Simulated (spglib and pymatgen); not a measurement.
```
CELL_PARAMETERS angstrom
      0.00000     4.49645     4.49645
      4.49645     0.00000     4.49645
      4.49645     4.49645     0.00000
ATOMIC_POSITIONS crystal
  Cs 0.75000 0.75000 0.75000
  Cs 0.25000 0.25000 0.25000
  Na 0.50000 0.50000 0.50000
  Sc 0.00000 0.00000 0.00000
  F  0.77144 0.22856 0.22856
  F  0.22856 0.77144 0.77144
  F  0.22856 0.77144 0.22856
  F  0.77144 0.22856 0.77144
  F  0.22856 0.22856 0.77144
  F  0.77144 0.77144 0.22856
```

Q: Find the space group, the conventional cell and the occupied Wyckoff positions.

A: Cubic, point group m-3m, Pearson symbol cF40; the primitive cell holds 10 atoms. Sites, in one of the equivalent choices of origin:

Space group Fm-3m (No. 225); a = 8.9929 Å, b = 8.9929 Å, c = 8.9929 Å, α = 90.00°, β = 90.00°, γ = 90.00°

```json
[
 {"atom": "Cs", "site": "8c", "symmetry": "-43m", "x": "0.2500", "y": "0.2500", "z": "0.2500"},
 {"atom": "Na", "site": "4b", "symmetry": "m-3m", "x": "0.5000", "y": "0.5000", "z": "0.5000"},
 {"atom": "Sc", "site": "4a", "symmetry": "m-3m", "x": "0.0000", "y": "0.0000", "z": "0.0000"},
 {"atom": "F", "site": "24e", "symmetry": "4m.m", "x": "0.0000", "y": "0.0000", "z": "0.2286"}
]
```

The structure is the DFT-relaxed one (GGA, GGA+U or r2SCAN) of Materials Project entry mp-6204. By spglib and pymatgen, symprec 0.01 Å.
